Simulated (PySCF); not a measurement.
Gas-phase reaction: 3 Ge(OH)4 → Ge3H8 + 2 H2 + 6 O2

Computed with PySCF and rigid-rotor harmonic-oscillator thermochemistry at 1 bar. † marks an energy on the PBE0/def2-TZVP geometry and frequencies. MP2 freezes the core. Open shells (unrestricted): O2 (multiplicity 3); the rest are closed-shell singlets. B3LYP is the form with VWN-RPA correlation. Ge: all electrons, no relativistic terms. Ge(OH)4: computed as isolated molecules; such fragments, hydroxides, amides, oligomers or adducts are transient or little studied in the gas. MP2 isn't extrapolated to the basis-set limit; its ΔH°(298 K) is 3027.1 kJ in def2-SVP and 3365.8 kJ in def2-TZVPP. The harmonic model lacks anharmonicity and excited electronic states, which grow with temperature; levels with a mode under 35 cm⁻¹ are left out. Internal rotation in Ge(OH)4, Ge3H8 is treated as a harmonic vibration of one conformer, which makes the entropy rough.

ΔH° and ΔS° at 298 K: B3LYP/def2-TZVP† 2897 kJ, 820 J/K; M06-2X/def2-TZVP† 3325 kJ, 820 J/K; MP2/def2-SVP† 3027 kJ, 820 J/K; MP2/def2-TZVPP† 3366 kJ, 820 J/K.

Question: With the heat capacities included, give log10 K (1 bar) at 500, 800, 1400, 1600, 2500 K from B3LYP/def2-TZVP†, M06-2X/def2-TZVP†, MP2/def2-SVP†, MP2/def2-TZVPP†.

Answer: 
```
T (K)  B3LYP/def2-TZVP†  M06-2X/def2-TZVP†  MP2/def2-SVP†  MP2/def2-TZVPP†
-----  ----------------  -----------------  -------------  ---------------
500              -260.0             -304.7         -273.5           -308.9
800              -146.8             -174.8         -155.3           -177.4
1400              -66.4              -82.4          -71.2            -83.9
1600              -53.1              -67.0          -57.3            -68.4
2500              -19.7              -28.6          -22.4            -29.5
```
